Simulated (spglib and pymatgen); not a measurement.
# InGaCuAgSe₄ in I-4

Space group I-4 (No. 82); a = 5.9534 Å, b = 5.9534 Å, c = 11.5587 Å, α = 90.00°, β = 90.00°, γ = 90.00°

```
atom  site  symmetry       x       y       z
----  ----  --------  ------  ------  ------
In      2b      -4..  0.0000  0.0000  0.5000
Ga      2c      -4..  0.0000  0.5000  0.2500
Cu      2a      -4..  0.0000  0.0000  0.0000
Ag      2d      -4..  0.5000  0.0000  0.2500
Se      8g         1  0.2507  0.2790  0.3754
```

Question: List all atoms of the conventional cell.

Answer: 16 atoms, in fractional coordinates:

```tsv
atom	x	y	z
In	0.0000	0.0000	0.5000
In	0.5000	0.5000	0.0000
Ga	0.0000	0.5000	0.2500
Ga	0.5000	0.0000	0.7500
Cu	0.0000	0.0000	0.0000
Cu	0.5000	0.5000	0.5000
Ag	0.0000	0.5000	0.7500
Ag	0.5000	0.0000	0.2500
Se	0.2210	0.7507	0.1246
Se	0.2493	0.2210	0.8754
Se	0.2507	0.2790	0.3754
Se	0.2790	0.7493	0.6246
Se	0.7210	0.2507	0.6246
Se	0.7493	0.7210	0.3754
Se	0.7507	0.7790	0.8754
Se	0.7790	0.2493	0.1246
```

Structure: Materials Project mp-1223732, relaxed with DFT. By spglib and pymatgen, symprec 0.01 Å.
